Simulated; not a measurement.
The lowest singlet and triplet of AlF (SMILES [F][Al]); geometries from B3LYP-D3(BJ)/def2-TZVP, each state relaxed from the structure named, with no frequency check.
Singlet (charge 0, multiplicity 1):
```xyz
2

F      0.0000     0.0000    -0.9878
Al     0.0000     0.0000     0.6838
```

A positive gap puts the triplet lower; no zero-point energy. R- takes a restricted singlet. The triplet is unrestricted in single-reference levels. Active spaces average the two states.

Correlated levels freeze the cores.

Programs: an electronic-structure code with Gaussian orbitals. Values without a source in brackets are computed.

| level | gap E(singlet) − E(triplet), vertical, at the singlet's geometry (kcal/mol) |
|---|---|
| R-B3LYP/def2-TZVPP | -78.03 |
| R-PBE0/def2-TZVPP | -72.31 |
| R-wB97M-V/def2-TZVPP | ? |
| R-MP2/cc-pV(D+d)Z | -71.04 |
| R-SCS-MP2/cc-pV(D+d)Z | -74.39 |
| R-CCSD/cc-pV(T+d)Z | -75.39 |
| R-CCSDT(Q)/cc-pV(D+d)Z | -77.19 |
| SA-CASSCF(2,3)/cc-pV(Q+d)Z | -72.44 |
| SC-NEVPT2 on SA-CASSCF(2,3)/cc-pV(Q+d)Z | -74.73 |

Problem. Complete the blanks.

Solution. 
- R-wB97M-V/def2-TZVPP, gap E(singlet) − E(triplet), vertical, at the singlet's geometry (kcal/mol): -85.80
